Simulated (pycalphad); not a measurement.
All values are pycalphad results on the COST 507 light-alloy database (1999) (1 atm), not direct measurements. The database dates from 1999; later assessments differ in places, in temperatures and in the compounds included. Amounts are mole fractions of atoms.

**Question.** Compare equilibrium and Scheil-Gulliver solidification of Al-5.921Zn-36.58Sn (wt.%).

**Answer.** Both start at the liquidus, 872 K. In full equilibrium the last liquid goes at 478 K (range 394 K), and at 475 K the alloy holds fcc + bct (Sn). With no diffusion in the solid (Scheil-Gulliver, steps of 2 K) the liquid lasts to an invariant point at 471 K (range 401 K), where the last 0.14 of it freezes; the solid then holds fcc 0.86, bct (Sn) 0.12, hcp (Zn) 0.02.

```json
[
 {"last step ahead of the change, T (K)": "872", "liquid left there": "1.00", "liquid composition there (wt.%)": "5.9 Zn, 36.6 Sn", "solids forming below it": "fcc"},
 {"last step ahead of the change, T (K)": "481", "liquid left there": "0.14", "liquid composition there (wt.%)": "8.9 Zn, 90.8 Sn", "solids forming below it": "fcc + hcp (Zn)"},
 {"last step ahead of the change, T (K)": "471", "liquid left there": "0.14", "liquid composition there (wt.%)": "7.9 Zn, 91.8 Sn", "solids forming below it": "bct (Sn) + fcc + hcp (Zn)"}
]
```
Solids once formed stay as they are in this model, so peritectic reactions do not proceed; the changes are located to one step.
